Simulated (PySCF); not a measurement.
Gas-phase reaction: GeCl₂ + 2 F₂ → GeF₄ + 2 Cl

Method: PySCF energies (xtb for GFN2) plus ideal-gas RRHO corrections (1 bar). † marks an energy on the PBE0/def2-TZVP geometry and frequencies; other levels use their own. CCSD(T) freezes the core. 6-31G* has spherical d functions here. Open shells (unrestricted): Cl (multiplicity 2, electronic degeneracy 6); the rest are closed-shell singlets. GFN2 has no spin-polarisation term. Spin-orbit splitting is ignored; it lowers the true energy and changes the entropy of Cl. Ge: all electrons, no relativistic terms. CCSD(T) isn't extrapolated to the basis-set limit; its ΔH°(298 K) is -827.8 kJ in def2-SVP and -826.9 kJ in def2-TZVPP. The harmonic model lacks anharmonicity and excited electronic states, which grow with temperature; levels with a mode under 35 cm⁻¹ are left out.

ΔH° and ΔS° at 298 K: BLYP/def2-TZVP† -689 kJ, -60 J/K; CCSD(T)/def2-TZVPP† -827 kJ, -60 J/K; GFN2-xTB -399 kJ, -45 J/K; HF/6-31G* -1020 kJ, -63 J/K.

With the heat capacities included, give log10 K (1 bar) at 500, 1000, 1200, 1400, 1800 K from BLYP/def2-TZVP†, CCSD(T)/def2-TZVPP†, GFN2-xTB, HF/6-31G*.


| T (K) | BLYP/def2-TZVP† | CCSD(T)/def2-TZVPP† | GFN2-xTB | HF/6-31G* |
|---|---|---|---|---|
| 500 | 69.0 | 83.3 | 39.4 | 103.4 |
| 1000 | 33.3 | 40.4 | 18.9 | 50.4 |
| 1200 | 27.4 | 33.3 | 15.5 | 41.6 |
| 1400 | 23.2 | 28.3 | 13.1 | 35.3 |
| 1800 | 17.6 | 21.6 | 10.0 | 27.0 |
